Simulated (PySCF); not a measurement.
Gas-phase reaction: GeH3 + NH + GeF4 ⇌ 2 GeH2F2 + N

Computed with PySCF and rigid-rotor harmonic-oscillator thermochemistry at 1 bar. † marks an energy on the PBE0/def2-TZVP geometry and frequencies; other levels use their own. MP2 and CCSD(T) freeze the core. Open shells (unrestricted): GeH3 (multiplicity 2), NH (multiplicity 3), N (multiplicity 4); the rest are closed-shell singlets. Ge: all electrons, no relativistic terms. GeH3, GeH2F2: computed as isolated molecules; such fragments, hydroxides, amides, oligomers or adducts are transient or little studied in the gas. MP2 isn't extrapolated to the basis-set limit. CCSD(T) isn't extrapolated to the basis-set limit.

| level | ΔH°(298 K), kJ |
|---|---|
| BLYP/def2-TZVP† | ? |
| CCSD(T)/def2-TZVPP† | ? |
| M06-2X/def2-TZVP† | -20 |
| MP2/def2-TZVPP† | ? |
| PBE/def2-SVP | -5 |
| PBE0/def2-TZVP | -13 |
| r2SCAN/def2-TZVP† | -15 |
| ωB97M-V/def2-TZVP† | ? |
| ωB97X-V/def2-TZVP† | -33 |

What belongs in the gaps?


- BLYP/def2-TZVP†, ΔH°(298 K), kJ: -9
- CCSD(T)/def2-TZVPP†, ΔH°(298 K), kJ: -38
- MP2/def2-TZVPP†, ΔH°(298 K), kJ: -42
- ωB97M-V/def2-TZVP†, ΔH°(298 K), kJ: -26
